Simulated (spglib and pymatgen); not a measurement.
# YMgAg in P-62m

Space group P-62m (No. 189); a = 7.7482 Å, b = 7.7482 Å, c = 4.0636 Å, α = 90.00°, β = 90.00°, γ = 120.00°

```
atom  site  symmetry       x       y       z
----  ----  --------  ------  ------  ------
Y       3g       m2m  0.4130  0.4130  0.5000
Mg      3f       m2m  0.0000  0.2467  0.0000
Ag      2c      -6..  0.3333  0.6667  0.0000
Ag      1b      -62m  0.0000  0.0000  0.5000
```

List all atoms of the conventional cell.

9 atoms, in fractional coordinates:

| atom | x | y | z |
|---|---|---|---|
| Y | 0.0000 | 0.5870 | 0.5000 |
| Y | 0.4130 | 0.4130 | 0.5000 |
| Y | 0.5870 | 0.0000 | 0.5000 |
| Mg | 0.0000 | 0.2467 | 0.0000 |
| Mg | 0.2467 | 0.0000 | 0.0000 |
| Mg | 0.7533 | 0.7533 | 0.0000 |
| Ag | 0.3333 | 0.6667 | 0.0000 |
| Ag | 0.6667 | 0.3333 | 0.0000 |
| Ag | 0.0000 | 0.0000 | 0.5000 |

Coordinates from mp-30737 of the Materials Project (computed, not measured). (spglib and pymatgen; tolerance 0.01 Å.)
